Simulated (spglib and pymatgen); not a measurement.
Film: Sr(SnAs)2, R-3m, hexagonal axes (No. 166), a = b = 4.2448 Å, c = 26.9416 Å, α = β = 90.00°, γ = 120.00°.

Substrate: ZnO, P6₃mc (No. 186), a = b = 3.2373 Å, c = 5.2221 Å, α = β = 90.00°, γ = 120.00°; face (001).

Q: Find a small coincidence cell for low-index faces of Sr(SnAs)2 on ZnO (001), and its misfit.

A: This is not unique; one that fits is lattice matching after Zur and McGill, cells up to 250 Å², about 3 % in length and 1 % in angle, strain as put on the film; geometry alone, chemistry at the interface ignored.

| film face | film meshes | substrate meshes | area (Å²) | side 1 (Å) | side 2 (Å) | angle (°) | strain 1 (%) | strain 2 (%) |
|---|---|---|---|---|---|---|---|---|
| (001) | 4 | 7 | 63.5 | 8.57 | 8.57 | 60.0 | +0.9 | +0.9 |
| (100) | none | – | – | – | – | – | – | – |
| (110) | none | – | – | – | – | – | – | – |
| (012) | none | – | – | – | – | – | – | – |

ZnO: Coordinates from mp-2133 of the Materials Project (computed, not measured).

Structure: Materials Project mp-9379, relaxed with DFT. (spglib and pymatgen; tolerance 0.01 Å.)
